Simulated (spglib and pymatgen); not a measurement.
Space group Pnma (No. 62); a = 7.080 Å, b = 9.810 Å, c = 6.168 Å, α = 90.00°, β = 90.00°, γ = 90.00°

```tsv
atom	site	symmetry	x	y	z
Ce	8d	1	0.1710	0.0570	0.1528
Ce	4c	.m.	0.0344	0.2500	0.6454
Ir	4c	.m.	0.3763	0.2500	0.4106
```

Question: List the strongest reflections for Cu Kα radiation (λ = 1.54184 Å).

Answer: Simulated powder pattern, Cu Kα, λ = 1.54184 Å (kinematic, ideal powder, no thermal factors, no anomalous dispersion; the 30 strongest lines at most, above 1 %, up to 2θ = 90°):

| 2θ (°) | I/Imax (%) | hkl |
|---|---|---|
| 16.98 | 14 | (011) |
| 18.09 | 18 | (020) |
| 19.08 | 25 | (101) |
| 21.14 | 24 | (111) |
| 30.51 | 27 | (211) |
| 30.95 | 28 | (031) |
| 31.16 | 38 | (220) |
| 31.64 | 11 | (102) |
| 32.97 | 100 | (112) |
| 33.50 | 70 | (131) |
| 34.46 | 85 | (221) |
| 36.64 | 29 | (040) |
| 36.69 | 60 | (122) |
| 37.44 | 46 | (230) |
| 39.84 | 11 | (212) |
| 40.94 | 36 | (301) |
| 42.01 | 18 | (311) |
| 42.25 | 12 | (132) |
| 49.78 | 14 | (123) |
| 53.89 | 12 | (401) |
| 54.27 | 17 | (133) |
| 54.76 | 11 | (411) |
| 54.93 | 18 | (223) |
| 55.59 | 12 | (251) |
| 56.26 | 14 | (060) |
| 57.14 | 33 | (152) |
| 59.37 | 11 | (430) |
| 59.64 | 15 | (303) |
| 76.53 | 15 | (522) |
| 86.51 | 13 | (182)+(363) |

The structure is the DFT-relaxed one (GGA, GGA+U or r2SCAN) of Materials Project entry mp-1106033. Worked out with spglib and pymatgen to 0.01 Å.
